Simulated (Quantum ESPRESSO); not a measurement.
```
CELL_PARAMETERS angstrom
      6.79963     0.00000     0.00000
     -3.39981     5.88865     0.00000
      0.00000     0.00000     7.09484
ATOMIC_POSITIONS crystal
  Na 0.00000 0.66920 0.50000
  Na 0.66920 0.00000 0.50000
  Na 0.33080 0.33080 0.50000
  Na 0.00000 0.33657 0.00000
  Na 0.33657 0.00000 0.00000
  Na 0.66343 0.66343 0.00000
  Cl 0.66667 0.33333 0.25045
  Cl 0.66667 0.33333 0.74955
  Cl 0.33333 0.66667 0.25045
  Cl 0.33333 0.66667 0.74955
  Cl 0.00000 0.00000 0.75091
  Cl 0.00000 0.00000 0.24909
```
Geometry: a computed entry of the Materials Project; it was not checked against measured cells. It is NaCl in P-62m; whether this form has been observed was not checked. Stability against distortions was not tested.

A lattice sum over point charges, one formal value an element (Na +1, Cl -1), with no Sternheimer factor, costs far less than a self-consistent run. Taken along the main axis of each site's self-consistent tensor, it gives:

```tsv
site	V along that axis, point charges (a.u.)
Na1 (atoms 1, 2, 3)	-0.005
Na2 (atoms 4, 5, 6)	-0.005
Cl1 (atoms 7, 8, 9, 10)	0.002
Cl2 (atoms 11, 12)	0.002
```

### Question
How do the values of a PBE PAW density (pw.x of a modified build of Quantum ESPRESSO, JTH datasets) with the all-electron reconstruction of Petrilli and co-workers compare?

### Answer
| site | Vzz, PAW (a.u.) | PAW over point charges |
|---|---|---|
| Na1 | -0.040 | 7.3 |
| Na2 | -0.040 | 7.3 |
| Cl1 | -0.022 | – |
| Cl2 | -0.024 | – |
  Cores are frozen. Against all-electron runs on small test molecules, this scheme's |Vzz| missed by −3 to −9 % on Cl. Na had no test against all-electron runs.
